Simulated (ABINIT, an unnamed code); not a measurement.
# MgTlF3 (Amm2): G0W0 with ABINIT, start to end

How does a plane-wave GW calculation on MgTlF3 (Amm2) run from the first input to the gap?

Calculated with ABINIT 10.8.3; LDA and many-body steps on it, plane waves.

Report form: the programs' logs are mostly left out.

## 1. Set-up

The structure is orthorhombic, space group Amm2 (No. 38). The conventional cell has a = 4.077 Å, b = 5.767 Å, c = 5.763 Å, α = 90.00°, β = 90.00°, γ = 90.00°. Nearest to Mg lie 6 F at 2.03 to 2.04 Å. Nearest to Tl lie 12 F at 2.88 Å. Nearest to F lie 2 Mg at 2.04 Å. Nearest to F lie 2 Mg at 2.03 to 2.04 Å. Farther neighbours and most contacts between anions are not listed.

The cell and positions are those that the Materials Project relaxed with its own functionals (PBE, PBE+U or r2SCAN), kept fixed. Spin-orbit coupling is left out unless a step names it.

## 2. Ground state

This step: ABINIT 10.8.3; DFT, LDA, plane waves, norm-conserving pseudopotentials.

The ground-state density comes first.

Contents of run.abi:

```
acell 3*1.0 Angstrom
rprim 
  4.077044878800 0.000000000000 0.000000000000
  0.000000000000 2.883305162700 2.881543206600
  0.000000000000 -2.883305162700 2.881543206600
ntypat 3
znucl 12 81 9
natom 5
typat 1 2 3 3 3
xred 
  0.000000000000 0.499222060000 0.499222060000
  0.500000000000 0.997749980000 0.997749980000
  0.500000000000 0.497407680000 0.497407680000
  0.000000000000 0.998264970000 0.497364630000
  0.000000000000 0.497364630000 0.998264970000
pp_dirpath "pseudos"
pseudos "Mg.upf, Tl.upf, F.upf"
ecut 38
ngkpt 6 6 6
nshiftk 1
shiftk 0 0 0
kptopt 1
chksymbreak 0
nband 28
occopt 1
tolvrs 1e-10
nstep 60
prtwf 0
optforces 0
optstress 0
indata_prefix "in"
outdata_prefix "out"
tmpdata_prefix "tmp"
```

Run with:

```sh
> OMP_NUM_THREADS=1 mpirun -n 4 abinit run.abi > log
```

The job ended after 2.5 min (4 MPI ranks of Arm Neoverse N1, shared host; peak memory 0.41 GiB; 10 min of CPU time).

Numbers from this step:

```
total energy               : -5277.6281 eV
gap                        : 4.044 eV
k of the valence top       : 0.5, 0.5, 0
k of the conduction bottom : 0, 0.5, 0
least direct gap           : 4.055 eV
```

The gap is indirect, with the least direct gap 0.011 eV higher.

## 3. Bands along the symmetry lines

Levels along a band path, at the cheap level, show where the edges lie and whether the meshes to come will hold them.

Contents of run.abi:

```
acell 3*1.0 Angstrom
rprim 
  4.077044878800 0.000000000000 0.000000000000
  0.000000000000 2.883305162700 2.881543206600
  0.000000000000 -2.883305162700 2.881543206600
ntypat 3
znucl 12 81 9
natom 5
typat 1 2 3 3 3
xred 
  0.000000000000 0.499222060000 0.499222060000
  0.500000000000 0.997749980000 0.997749980000
  0.500000000000 0.497407680000 0.497407680000
  0.000000000000 0.998264970000 0.497364630000
  0.000000000000 0.497364630000 0.998264970000
pp_dirpath "pseudos"
pseudos "Mg.upf, Tl.upf, F.upf"
ecut 38
iscf -2
irdden 1
kptopt 0
nkpt 92
kpt 
  0.00000000 0.00000000 0.00000000
  0.00000000 0.06250000 -0.06250000
  0.00000000 0.12500000 -0.12500000
  0.00000000 0.18750000 -0.18750000
  0.00000000 0.25000000 -0.25000000
  0.00000000 0.31250000 -0.31250000
  0.00000000 0.37500000 -0.37500000
  0.00000000 0.43750000 -0.43750000
  0.00000000 0.50000000 -0.50000000
  0.00000000 0.50003818 -0.49996182
  0.00000000 0.50007636 -0.49992364
  0.00000000 0.50011454 -0.49988546
  0.00000000 0.50015272 -0.49984728
  0.00000000 0.50019091 -0.49980909
  0.00000000 0.50022909 -0.49977091
  0.00000000 0.50026727 -0.49973273
  0.00000000 0.50030545 -0.49969455
  0.00000000 0.49969455 0.49969455
  0.00000000 0.43723273 0.43723273
  0.00000000 0.37477091 0.37477091
  0.00000000 0.31230909 0.31230909
  0.00000000 0.24984728 0.24984728
  0.00000000 0.18738546 0.18738546
  0.00000000 0.12492364 0.12492364
  0.00000000 0.06246182 0.06246182
  0.00000000 0.00000000 0.00000000
  0.06250000 0.00000000 0.00000000
  0.12500000 0.00000000 0.00000000
  0.18750000 0.00000000 0.00000000
  0.25000000 0.00000000 0.00000000
  0.31250000 0.00000000 0.00000000
  0.37500000 0.00000000 0.00000000
  0.43750000 0.00000000 0.00000000
  0.50000000 0.00000000 0.00000000
  0.50000000 0.06246182 0.06246182
  0.50000000 0.12492364 0.12492364
  0.50000000 0.18738546 0.18738546
  0.50000000 0.24984728 0.24984728
  0.50000000 0.31230909 0.31230909
  0.50000000 0.37477091 0.37477091
  0.50000000 0.43723273 0.43723273
  0.50000000 0.49969455 0.49969455
  0.50000000 0.50030545 -0.49969455
  0.50000000 0.50026727 -0.49973273
  0.50000000 0.50022909 -0.49977091
  0.50000000 0.50019091 -0.49980909
  0.50000000 0.50015272 -0.49984728
  0.50000000 0.50011454 -0.49988546
  0.50000000 0.50007636 -0.49992364
  0.50000000 0.50003818 -0.49996182
  0.50000000 0.50000000 -0.50000000
  0.43750000 0.50000000 -0.50000000
  0.37500000 0.50000000 -0.50000000
  0.31250000 0.50000000 -0.50000000
  0.25000000 0.50000000 -0.50000000
  0.18750000 0.50000000 -0.50000000
  0.12500000 0.50000000 -0.50000000
  0.06250000 0.50000000 -0.50000000
  0.00000000 0.50000000 -0.50000000
  0.00000000 0.00000000 0.00000000
  0.00000000 0.06250000 0.00000000
  0.00000000 0.12500000 0.00000000
  0.00000000 0.18750000 0.00000000
  0.00000000 0.25000000 0.00000000
  0.00000000 0.31250000 0.00000000
  0.00000000 0.37500000 0.00000000
  0.00000000 0.43750000 0.00000000
  0.00000000 0.50000000 0.00000000
  0.06250000 0.50000000 0.00000000
  0.12500000 0.50000000 0.00000000
  0.18750000 0.50000000 0.00000000
  0.25000000 0.50000000 0.00000000
  0.31250000 0.50000000 0.00000000
  0.37500000 0.50000000 0.00000000
  0.43750000 0.50000000 0.00000000
  0.50000000 0.50000000 0.00000000
  0.50000000 0.43750000 0.00000000
  0.50000000 0.37500000 0.00000000
  0.50000000 0.31250000 0.00000000
  0.50000000 0.25000000 0.00000000
  0.50000000 0.18750000 0.00000000
  0.50000000 0.12500000 0.00000000
  0.50000000 0.06250000 0.00000000
  0.50000000 0.00000000 0.00000000
  0.50000000 0.06250000 -0.06250000
  0.50000000 0.12500000 -0.12500000
  0.50000000 0.18750000 -0.18750000
  0.50000000 0.25000000 -0.25000000
  0.50000000 0.31250000 -0.31250000
  0.50000000 0.37500000 -0.37500000
  0.50000000 0.43750000 -0.43750000
  0.50000000 0.50000000 -0.50000000
istwfk *1
nband 29
nbdbuf 2
tolwfr 1e-08
nstep 40
prtwf 0
prtvol 0
indata_prefix "in"
outdata_prefix "out"
tmpdata_prefix "tmp"
```

Run time: 2.2 min. Hardware: 4 MPI ranks; peak memory 0.48 GiB; 8.7 min of CPU time.

Numbers from this step:

```
gap                        : 4.044 eV
k of the valence top       : 0.5, 0.5, 0
k of the conduction bottom : 0, 0.5, 0
least direct gap           : 4.055 eV
```

The gap is 4.044 eV, as in the run before at this level.

The electronic bands at the labelled points (eV, zero at the top of the highest filled band):

| point | band 19 | band 20 | band 21 | band 22 | band 23 | band 24 | band 25 | band 26 |
| --- | --- | --- | --- | --- | --- | --- | --- | --- |
| Γ | -2.43 | -2.33 | -2.33 | -2.33 | 8.21 | 8.66 | 8.67 | 8.67 |
| halfway | -2.50 | -2.47 | -2.17 | -0.58 | 5.79 | 6.59 | 8.14 | 10.21 |
| Y | -2.56 | -2.56 | -1.80 | 0.00 | 5.53 | 5.54 | 7.77 | 9.96 |
| halfway | -2.56 | -2.56 | -1.80 | 0.00 | 5.53 | 5.54 | 7.77 | 9.96 |
| F0 | -2.56 | -2.56 | -1.80 | 0.00 | 5.53 | 5.54 | 7.77 | 9.96 |
| jump to Δ0 | -2.56 | -2.56 | -1.80 | 0.00 | 5.53 | 5.54 | 7.77 | 9.96 |
| halfway | -2.50 | -2.47 | -2.17 | -0.57 | 5.79 | 6.59 | 8.14 | 10.21 |
| Γ | -2.43 | -2.33 | -2.33 | -2.33 | 8.21 | 8.66 | 8.67 | 8.67 |
| halfway | -2.43 | -2.30 | -2.29 | -1.14 | 5.84 | 8.36 | 8.36 | 9.46 |
| Z | -2.42 | -2.21 | -2.21 | -0.01 | 4.04 | 8.06 | 8.07 | 10.58 |
| halfway | -2.16 | -2.10 | -2.02 | -0.36 | 5.37 | 6.38 | 7.40 | 10.64 |
| B0 | -1.85 | -1.84 | -1.84 | -1.77 | 7.02 | 7.02 | 7.02 | 10.28 |
| jump to G0 | -1.85 | -1.84 | -1.84 | -1.77 | 7.02 | 7.02 | 7.02 | 10.28 |
| halfway | -1.85 | -1.84 | -1.84 | -1.77 | 7.02 | 7.02 | 7.02 | 10.28 |
| T | -1.85 | -1.84 | -1.84 | -1.77 | 7.02 | 7.02 | 7.02 | 10.28 |
| halfway | -2.08 | -2.08 | -1.82 | -0.81 | 6.15 | 6.16 | 7.32 | 10.10 |
| Y | -2.56 | -2.56 | -1.80 | 0.00 | 5.53 | 5.54 | 7.77 | 9.96 |
| jump to Γ | -2.43 | -2.33 | -2.33 | -2.33 | 8.21 | 8.66 | 8.67 | 8.67 |
| halfway | -2.43 | -2.30 | -2.30 | -1.14 | 5.84 | 8.35 | 8.36 | 9.46 |
| S | -2.42 | -2.21 | -2.21 | -0.01 | 4.04 | 8.06 | 8.07 | 10.58 |
| halfway | -2.56 | -2.37 | -2.06 | -0.02 | 4.75 | 6.56 | 7.92 | 10.48 |
| R | -2.56 | -2.56 | -1.80 | 0.00 | 5.54 | 5.54 | 7.77 | 9.96 |
| halfway | -2.56 | -2.37 | -2.06 | -0.02 | 4.75 | 6.56 | 7.92 | 10.48 |
| Z | -2.42 | -2.21 | -2.21 | -0.01 | 4.04 | 8.06 | 8.07 | 10.58 |
| halfway | -2.16 | -2.10 | -2.03 | -0.36 | 5.37 | 6.38 | 7.40 | 10.64 |
| T | -1.85 | -1.84 | -1.84 | -1.77 | 7.02 | 7.02 | 7.02 | 10.28 |

## 4. Empty states on the mesh, 2×2×2 mesh, 59 bands

The sums over transitions need many empty states on a uniform mesh; this step solves for them.

Contents of run.abi:

```
acell 3*1.0 Angstrom
rprim 
  4.077044878800 0.000000000000 0.000000000000
  0.000000000000 2.883305162700 2.881543206600
  0.000000000000 -2.883305162700 2.881543206600
ntypat 3
znucl 12 81 9
natom 5
typat 1 2 3 3 3
xred 
  0.000000000000 0.499222060000 0.499222060000
  0.500000000000 0.997749980000 0.997749980000
  0.500000000000 0.497407680000 0.497407680000
  0.000000000000 0.998264970000 0.497364630000
  0.000000000000 0.497364630000 0.998264970000
pp_dirpath "pseudos"
pseudos "Mg.upf, Tl.upf, F.upf"
ecut 38
ngkpt 2 2 2
nshiftk 1
shiftk 0 0 0
kptopt 1
chksymbreak 0
iscf -2
irdden 1
istwfk *1
nband 59
nbdbuf 4
tolwfr 1e-09
nstep 60
prtvol 0
indata_prefix "in"
outdata_prefix "out"
tmpdata_prefix "tmp"
```

Wall time 33 s (4 MPI ranks); peak memory 0.3 GiB.

This step gave:

- gap: 4.044 eV
- k of the valence top: 0.5, 0.5, 0
- k of the conduction bottom: 0, 0.5, 0
- least direct gap: 4.055 eV
- k points computed: 6
- lowest point of the top converged band, above the valence top: 31.70 eV

On this mesh the gap is 4.044 eV.

## 5. Screening, 2×2×2 mesh, 55 bands, screening to 98 eV

The RPA dielectric matrix is built and inverted for each q.

This step: RPA screening on LDA, plane waves, norm-conserving pseudopotentials.

run.abi: that of step 4 with these lines changed.

```diff
@@ -23,10 +23,11 @@
 chksymbreak 0
-iscf -2
-irdden 1
 istwfk *1
-nband 59
-nbdbuf 4
-tolwfr 1e-09
-nstep 60
-prtvol 0
+occopt 1
+irdwfk 1
+optdriver 3
+nband 55
+ecuteps 3.6
+inclvkb 2
+awtr 1
+symchi 1
 indata_prefix "in"
```

Elapsed: 15 s, on 4 MPI ranks; peak memory 0.66 GiB; 59 s of CPU time.

Numbers from this step:

```yaml
eps_infinity_with_local_fields_on_this_mesh_along_the_program_s_q_direction: 3.725
the_same_without_local_fields: 4.408
plasma_frequency: 29.93 eV
plane_waves_in_the_screening_matrix: 147
```

Local fields lower ε∞ by 16 %. On a Γ-centred mesh this coarse the value itself is usually too large, while a short band sum pulls it down.

## 6. Self-energy, 2×2×2 mesh, 55 bands, screening to 98 eV

The self-energy is evaluated for the states that the input lists, and the levels follow from it, in one-shot runs by the linearised quasiparticle equation.

This step: G0W0 on LDA, plane waves, norm-conserving pseudopotentials.

run.abi: that of step 5 with these lines changed.

```diff
@@ -26,8 +26,19 @@
 irdwfk 1
-optdriver 3
+optdriver 4
 nband 55
+gwcalctyp 0
+ecutsigx 38
+symsigma 1
+nkptgw 3
+kptgw 
+  0.5000000000 0.5000000000 0.0000000000
+  0.0000000000 0.5000000000 0.0000000000
+  0.0000000000 0.0000000000 0.0000000000
+bdgw 
+  21 24
+  20 25
+  20 26
 ecuteps 3.6
-inclvkb 2
-awtr 1
-symchi 1
+irdscr 1
+ppmodel 1
 indata_prefix "in"
```

Elapsed: 10 s, on 4 MPI ranks; peak memory 0.66 GiB; 41 s of CPU time.

This step gave:

- G0W0 gap on the points computed: 6.439 eV
- starting gap on the mesh: 4.044 eV
- k of the valence top: 0, 0.5, 0
- k of the conduction bottom: 0, 0.5, 0
- Z at the valence top: 0.817
- Z at the conduction bottom: 0.855
- least direct G0W0 gap on the computed points: 6.439 eV

The gap on the mesh goes from 4.04 eV to 6.44 eV, a correction of +2.40 eV.

Limits: finite bands, cutoff and mesh; exchange with frozen shells missing; no spin-orbit coupling; coarse k mesh. v1 is the top filled band, c1 the lowest empty one. Levels before and after the correction, in eV, zero at the valence-band top of each column:

|  | conduction bottom | valence top |
| --- | --- | --- |
| Kohn-Sham | 4.04 | 0.00 |
| G0W0 | 6.44 | 0.00 |

|  | level | energy (eV) |
| --- | --- | --- |
| Kohn-Sham | (0 0.5 0) v3-v2 | -2.212 |
| Kohn-Sham | (0 0.5 0) v1 | -0.011 |
| Kohn-Sham | (0 0.5 0) c1 | 4.044 |
| Kohn-Sham | (0 0.5 0) c2-c3 | 8.064 |
| G0W0 | (0 0.5 0) v3-v2 | -2.456 |
| G0W0 | (0 0.5 0) v1 | 0.000 |
| G0W0 | (0 0.5 0) c1 | 6.439 |
| G0W0 | (0 0.5 0) c2-c3 | 10.769 |

## 7. Where the time went

Times are wall times on 4 MPI ranks of Arm Neoverse N1, shared host, good to a factor of about two.

| step | time | share | memory (GiB) |
| --- | --- | --- | --- |
| ground state | 2.5 min | 45 % | 0.41 |
| bands along the symmetry lines | 2.2 min | 38 % | 0.48 |
| empty states on the mesh | 33 s | 10 % | 0.3 |
| screening | 15 s | 4 % | 0.66 |
| self-energy | 10 s | 3 % | 0.66 |

## 8. Summary of results

```json
{"LDA gap": "4.04 eV, indirect (only 11 meV under the direct gap)", "G0W0 gap on the mesh": "6.44 eV", "GW settings": "2×2×2 mesh, 55 bands, screening to 98 eV, Godby-Needs plasmon pole", "known limits": "not at the basis limit; exchange with frozen shells missing; no spin-orbit coupling; coarse k mesh"}
```

**Reading.** G0W0 moves the gap on the mesh from 4.04 eV to 6.44 eV (+2.40 eV), with Z of 0.82 and 0.85 at the edges. Local fields lower the RPA ε∞ on this mesh from 4.41 to 3.72; a Γ-centred mesh this coarse tends to raise both, most where the direct gap is narrow, while a short band sum lowers them. Only 3 of the mesh's irreducible points were corrected, so a valley elsewhere could overtake. Bands and cutoff are finite, so the gap is not at the basis limit. The miss can reach some tenths of an eV and take either sign; the mesh is an error of its own. In the G0W0 run levels were corrected at 3 k points alone, so a gap called «on the mesh» is the least over those, and an edge elsewhere would be missed. The 2×2×2 mesh is coarse for this cell, which bears on the long-range parts of exchange and screening. Where an edge is built on 6p states of lead, bismuth or thallium, scalar-relativistic gaps usually stand too wide, by a few tenths to over one eV. The norm-conserving file of at least one element keeps a d shell over frozen s and p shells of the same row. Exchange with those shells is missing from the self-energy, an error of 0.3 to 0.9 eV in cases checked, whose sign depends on which edge lies on those atoms. The many-body steps are scalar-relativistic: spin-orbit coupling is not in them.

[Paths, hosts, dates, memory and timing lines, banners, echoed tables and standing remarks are left out of the program output.]

[Logs are printed without paths, hosts, clocks, repeated set-up lines and the standing remarks that a program may print on its own settings, such as how far it seeks lower states.]

[Runs of the session that timed out or met a known fault of the program may be left out.]

[Hosts, paths, dates, database ids (printed as entryN), source tags and the programs' standing remarks are cut or masked in the printed files.]

[G0W0 gaps are taken among the corrected bands and points alone; a level outside them can change the order at an edge.]

[Where the unnamed code stands beside ABINIT at settings called matched, ABINIT's density can come from a denser mesh and the files from another edition; pairs whose starting gaps differed by over 0.03 eV were left out, so agreement reads better than it is.]
